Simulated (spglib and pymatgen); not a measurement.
## ZrAlPt in P-62c

Space group P-62c (No. 190); a = b = 7.0399 Å, c = 7.4346 Å, α = β = 90.00°, γ = 120.00°

| atom | site | symmetry | x | y | z |
|---|---|---|---|---|---|
| Zr | 6h | m.. | 0.0162 | 0.6022 | 0.2500 |
| Al | 6g | .2. | 0.0000 | 0.2542 | 0.0000 |
| Pt | 4f | 3.. | 0.6667 | 0.3333 | 0.0224 |
| Pt | 2b | -6.. | 0.0000 | 0.0000 | 0.2500 |

Problem. Decompose the zone-centre vibrations into irreducible representations and say which are IR or Raman active.

Solution. Point group -6m2, 18 atoms in the primitive cell, 54 modes. Γ = 4A1' + 5A2' + 11E' + 4A1'' + 5A2'' + 7E''. Acoustic: E' + A2''. IR active: 10E' + 4A2''. Raman active: 4A1' + 10E' + 7E''. Silent: 5A2' + 4A1''. (Labels as in phonopy's character tables, standard setting.)

The structure is the DFT-relaxed one (GGA, GGA+U or r2SCAN) of Materials Project entry mp-567927. (spglib and pymatgen; tolerance 0.01 Å.)
